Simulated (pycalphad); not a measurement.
**Effect of Ti content in Ta-Ti**

All values are pycalphad results on the COST 507 light-alloy database (1999) (1 atm), not direct measurements. The database dates from 1999; later assessments differ in places, in temperatures and in the compounds included. Amounts are mole fractions of atoms. Diffusion is slow at the low end, where real alloys seldom reach equilibrium.

**Question.** One of these alloys has its liquidus at 2980 °C, its solidus at 2925 °C, and holds bcc 1.00 at 927 °C. Which?
A) Ta-0.6Ti (at.%)
B) Ta-0.3Ti (at.%)
C) Ta-2.4Ti (at.%)
D) Ta-1.2Ti (at.%)
E) Ta-4.8Ti (at.%)
F) Ta-0.9Ti (at.%)

**Answer.** C, Ta-2.4Ti (at.%). The others: Ta-0.3Ti (at.%), liquidus 3012, solidus 3005; Ta-0.6Ti (at.%), liquidus 3008, solidus 2993; Ta-0.9Ti (at.%), liquidus 3003, solidus 2981; Ta-1.2Ti (at.%), liquidus 2998, solidus 2969; Ta-4.8Ti (at.%), liquidus 2942, solidus 2844
